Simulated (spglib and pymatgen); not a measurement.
Simulated powder pattern, Cu Kα1, λ = 1.54056 Å (kinematic, ideal powder, no thermal factors, no anomalous dispersion; the 14 strongest lines at most, above 1 %, up to 2θ = 90°):

```
2θ (°)  I/Imax (%)
------  ----------
29.64          100
29.68           50
42.34           14
42.48           28
52.56           21
52.65           42
61.53           18
69.67          9.3
69.86          9.0
69.89          9.4
77.63          8.9
85.13           11
85.24           11
85.31           11
```

**Question.** Which structure gives this pattern?
A) Ba2TaBiO6, R-3, hexagonal axes (No. 148), a = b = 6.1513 Å, c = 14.8687 Å, α = β = 90.00°, γ = 120.00°
B) Ba2ScTaO6, Fm-3m (No. 225), a = b = c = 8.3149 Å, α = β = γ = 90.00°
C) Ba2HoTaO6, I4/m (No. 87), a = b = 6.0142 Å, c = 8.5312 Å, α = β = γ = 90.00°

**Answer.** C, Ba2HoTaO6, I4/m (No. 87), a = b = 6.0142 Å, c = 8.5312 Å, α = β = γ = 90.00°

Other candidates: Ba2ScTaO6, DFT-relaxed, Materials Project mp-1205823; Ba2TaBiO6, DFT-relaxed, Materials Project mp-23092.

Coordinates from mp-13000 of the Materials Project (computed, not measured). (spglib and pymatgen; tolerance 0.01 Å.)
